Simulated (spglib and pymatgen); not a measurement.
**NaFeP₂O₇ structure problem**

Space group P2₁ (No. 4); a = 4.9052 Å, b = 8.2568 Å, c = 7.1684 Å, α = γ = 90.00°, β = 107.11°

| atom | site | symmetry | x | y | z |
|---|---|---|---|---|---|
| Na | 2a | 1 | 0.7724 | 0.0847 | 0.2627 |
| Fe | 2a | 1 | 0.2191 | 0.0009 | 0.7349 |
| P | 2a | 1 | 0.3849 | 0.3062 | 0.4960 |
| P | 2a | 1 | 0.2307 | 0.7346 | 0.1127 |
| O | 2a | 1 | 0.0330 | 0.1907 | 0.8275 |
| O | 2a | 1 | 0.8422 | 0.3365 | 0.0732 |
| O | 2a | 1 | 0.1579 | 0.4386 | 0.4533 |
| O | 2a | 1 | 0.2642 | 0.1359 | 0.5025 |
| O | 2a | 1 | 0.5820 | 0.3133 | 0.3664 |
| O | 2a | 1 | 0.4083 | 0.5855 | 0.0914 |
| O | 2a | 1 | 0.4299 | 0.8528 | 0.2799 |

Task: List the spots of the zero-order Laue zone for the beam along [110].

Result: one of each Friedel pair, out to 0.58 1/Å (kinematic intensities, thin crystal, no double diffraction; above 0.5 % of the strongest):

```json
[
 {"hkl": "001", "g (1/Å)": "0.146", "d (Å)": "6.851", "I (%)": "18"},
 {"hkl": "1 -1 0", "g (1/Å)": "0.245", "d (Å)": "4.077", "I (%)": "31"},
 {"hkl": "1 -1 -1", "g (1/Å)": "0.251", "d (Å)": "3.979", "I (%)": "100"},
 {"hkl": "1 -1 1", "g (1/Å)": "0.316", "d (Å)": "3.166", "I (%)": "100"},
 {"hkl": "1 -1 -2", "g (1/Å)": "0.330", "d (Å)": "3.032", "I (%)": "46"},
 {"hkl": "1 -1 2", "g (1/Å)": "0.427", "d (Å)": "2.344", "I (%)": "30"},
 {"hkl": "003", "g (1/Å)": "0.438", "d (Å)": "2.284", "I (%)": "32"},
 {"hkl": "1 -1 -3", "g (1/Å)": "0.444", "d (Å)": "2.253", "I (%)": "10"},
 {"hkl": "2 -2 -1", "g (1/Å)": "0.475", "d (Å)": "2.107", "I (%)": "9.5"},
 {"hkl": "2 -2 0", "g (1/Å)": "0.491", "d (Å)": "2.038", "I (%)": "21"},
 {"hkl": "2 -2 -2", "g (1/Å)": "0.503", "d (Å)": "1.990", "I (%)": "34"},
 {"hkl": "2 -2 1", "g (1/Å)": "0.546", "d (Å)": "1.830", "I (%)": "35"},
 {"hkl": "1 -1 3", "g (1/Å)": "0.554", "d (Å)": "1.805", "I (%)": "23"},
 {"hkl": "2 -2 -3", "g (1/Å)": "0.568", "d (Å)": "1.761", "I (%)": "4.3"},
 {"hkl": "1 -1 -4", "g (1/Å)": "0.573", "d (Å)": "1.747", "I (%)": "7.8"},
 {"hkl": "004", "g (1/Å)": "0.584", "d (Å)": "1.713", "I (%)": "19"}
]
```

Coordinates from mp-752506 of the Materials Project (computed, not measured). (spglib and pymatgen; tolerance 0.01 Å.)
